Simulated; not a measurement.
A run for the program: R-B3LYP/def2-TZVPP on C2H6GeO (SMILES C=[CH][GeH2][OH]), a point of a torsion scan.

Input for the program:
```yaml
crystal:
  periodic: [false, false, false]
  atoms:
    - {symbol: C, position_ang: [1.73976792, -0.32550440, -0.00759576]}
    - {symbol: C, position_ang: [0.74374420, 0.41876082, -0.45932837]}
    - {symbol: Ge, position_ang: [-1.03663493, 0.46320926, 0.36331138]}
    - {symbol: O, position_ang: [-1.40484611, -1.06830225, 1.11137465]}
    - {symbol: H, position_ang: [1.61259932, -0.97142772, 0.84852692]}
    - {symbol: H, position_ang: [2.71803695, -0.33389270, -0.46554405]}
    - {symbol: H, position_ang: [0.90579600, 1.05819486, -1.31605305]}
    - {symbol: H, position_ang: [-2.09479679, 0.76095897, -0.67893994]}
    - {symbol: H, position_ang: [-1.18999174, 1.39322402, 1.52695855]}
    - {symbol: H, position_ang: [-1.28366366, -1.85176051, 0.57941369]}
basis:
  gaussian:
    orbitals: def2-TZVPP
hamiltonian:
  xc: {name: B3LYP}
scf: {lower_state_search: off}
```

It printed:

```
WARN dft: RAYON_NUM_THREADS=1 ignored (pool sized by the plan → 1); use --threads N
Functional definition: B3LYP
these checks for a lower state are left out or cut short: stability, starts, cluster_reference, orbital_swaps, neighbouring_geometries, increment
integrals: 0.14 GiB planned
1254 factors; their error is unknown
mean field: 1.26 GiB planned
mean field evaluation 1: about -60728.3787 eV, gradient 7.9e1 eV
mean field evaluation 2: about -60708.9426 eV, gradient 1.3e2 eV
mean field evaluation 4: about -60739.6767 eV, gradient 8.4e0 eV
mean field evaluation 8: about -60739.8289 eV, gradient 1.6e-1 eV
mean field evaluation 16: about -60740.0420 eV, gradient 5.0e-5 eV
mean field -60740.04202721 eV, -2232.1553734207 hartree, gradient 2.4e-6 eV, S^2 0.000000; 0 other end points of the search recorded, 0 dependent functions left out
reference -60740.04229213 eV, -2232.1553831563 hartree; 29, 29 occupied and 196, 196 virtual orbitals, 1254 factors
Total energy: -60740.04229213 eV, -2232.1553831563 hartree
Checks for a lower state left out: stability, starts, cluster_reference, orbital_swaps, neighbouring_geometries, increment
```

Self-consistency was reached.

Cost: about 6 core-seconds (a rough figure).
